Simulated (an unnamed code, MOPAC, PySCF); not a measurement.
Isomers of C5H8: 1 is C1=CCCC1, 2 is C=CC(=C)C; one conformer of each (the lowest of an xTB search), B3LYP-D3(BJ)/def2-TZVP minima.
Isomer 1 (charge 0, multiplicity 1):
```xyz
13

C      0.879     1.025     0.132
C     -0.376     1.286    -0.216
C     -1.188     0.028    -0.395
C     -0.283    -1.063     0.225
C      1.139    -0.455     0.250
H      1.651     1.770     0.278
H     -0.778     2.275    -0.395
H     -1.377    -0.155    -1.459
H     -2.167     0.081     0.087
H     -0.328    -2.006    -0.319
H     -0.608    -1.261     1.247
H      1.747    -0.804    -0.593
H      1.689    -0.720     1.157
```
Isomer 2 (charge 0, multiplicity 1):
```xyz
13

C      1.98306     0.02900     0.23947
C      0.85693    -0.66722     0.40055
C     -0.48656    -0.22098     0.03472
C     -1.53508    -1.02294     0.25238
C     -0.65030     1.13970    -0.58121
H      2.93942    -0.37800     0.53907
H      1.99195     1.02106    -0.19299
H      0.91275    -1.65838     0.84084
H     -1.41064    -2.00269     0.69670
H     -2.54278    -0.72462    -0.00602
H     -0.07948     1.22073    -1.50962
H     -1.69651     1.34415    -0.80360
H     -0.28275     1.92019     0.08970
```

No zero-point or thermal terms.

Rows in 6-31G* carry no dispersion term and start afresh at each structure (6-31G* with six Cartesian d functions). The state that PM3 reach isn't checked.

Codes used: unnamed code; MOPAC for PM3 (differences of heats of formation); PySCF for 6-31G* rows, the dispersion terms. Each number belongs to the level named beside it.

One of these levels gives 44.6 kJ/mol for the electronic energy of isomer 2 less that of isomer 1. Name it.
A) BP86/6-31G*
B) r2SCAN-D3(BJ)/def2-TZVPP
C) PM3
D) BLYP-D3(BJ)/def2-TZVPP

B, r2SCAN-D3(BJ)/def2-TZVPP. The others give 76.8 (PM3), 20.0 (BLYP-D3(BJ)/def2-TZVPP), 50.4 (BP86/6-31G*)
